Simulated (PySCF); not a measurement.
Precursor series Ti Br-H. Gas-phase values, no solvent.

Level of theory: PBE-D3(BJ)/def2-TZVP // TPSS-D3(BJ)/def2-SVP in PySCF. 

```csv
species,charge on the central atom (Mulliken) (e),LUMO (eV),HOMO–LUMO gap (eV)
0 of 4 Br replaced by H ([Ti(Br)4]),0.83,-4.53,3.01
1 of 4 Br replaced by H ([Ti(Br)3(H)]),0.78,-4.47,3.16
2 of 4 Br replaced by H ([Ti(Br)2(H)2]),0.72,-4.51,3.11
3 of 4 Br replaced by H,0.64,-4.35,3.15
4 of 4 Br replaced by H ([Ti(H)4]),0.55,-4.31,3.12
```
